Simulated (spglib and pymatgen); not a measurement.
# Tl$_{2}$Hg$_{3}$Te$_{4}$: one structure

```
CELL_PARAMETERS angstrom
      6.61334    -3.74818     0.00000
      6.61334     3.74818     0.00000
     -6.37704     0.00000    12.81129
ATOMIC_POSITIONS crystal
  Tl 0.20013 0.52655 0.95347
  Tl 0.79987 0.47345 0.04653
  Tl 0.47345 0.79987 0.54653
  Tl 0.52655 0.20013 0.45347
  Hg 0.11185 0.88815 0.25000
  Hg 0.88815 0.11185 0.75000
  Hg 0.47065 0.20041 0.15160
  Hg 0.52935 0.79959 0.84840
  Hg 0.79959 0.52935 0.34840
  Hg 0.20041 0.47065 0.65160
  Te 0.17756 0.48678 0.26642
  Te 0.82244 0.51322 0.73358
  Te 0.51322 0.82244 0.23358
  Te 0.48678 0.17756 0.76642
  Te 0.96609 0.19547 0.43453
  Te 0.03391 0.80453 0.56547
  Te 0.80453 0.03391 0.06547
  Te 0.19547 0.96609 0.93453
```

Problem. Compute the reciprocal basis b1, b2, b3 (a_i·b_j = 2π δ_ij).

Solution. rows in 1/Å:
```
 0.4750  -0.8382   0.2365
 0.4750   0.8382   0.2365
 0.0000   0.0000   0.4904
```

Zone volume 0.3905 Å⁻³.

Problem. How many irreducible k-points remain of a Γ-centred 6×6×4 mesh, with time reversal?

Solution. 47 of 144.

Structure: Materials Project mp-1190100, relaxed with DFT. (spglib and pymatgen; tolerance 0.01 Å.)
